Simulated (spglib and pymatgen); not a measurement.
Given:

```xyz
8
Lattice="5.4411 0.0000 0.0000 -2.7206 4.7122 0.0000 0.0000 0.0000 4.3213" Properties=species:S:1:pos:R:3 pbc="T T T"
In     0.0000     3.1414     3.2410
In     2.7206     1.5707     1.0803
Cu     0.0000     1.4738     1.0803
Cu     2.7206     3.2384     3.2410
Cu     4.1648     0.7369     3.2410
Cu    -1.4442     3.9753     1.0803
Cu     1.4442     3.9753     1.0803
Cu     1.2763     0.7369     3.2410
```

**Question.** Determine the space group and list the independent atoms.

**Answer.** Hexagonal, point group 6/mmm, Pearson symbol hP8; the primitive cell holds 8 atoms. Sites, in one of the equivalent choices of origin:

Space group P6₃/mmc (No. 194); a = 5.4411 Å, b = 5.4411 Å, c = 4.3213 Å, α = 90.00°, β = 90.00°, γ = 120.00°

| atom | site | symmetry | x | y | z |
|---|---|---|---|---|---|
| In | 2d | -6m2 | 0.6667 | 0.3333 | 0.2500 |
| Cu | 6h | mm2 | 0.1564 | 0.3128 | 0.2500 |

Coordinates from mp-1184858 of the Materials Project (computed, not measured). Analysis: spglib and pymatgen, 0.01 Å.
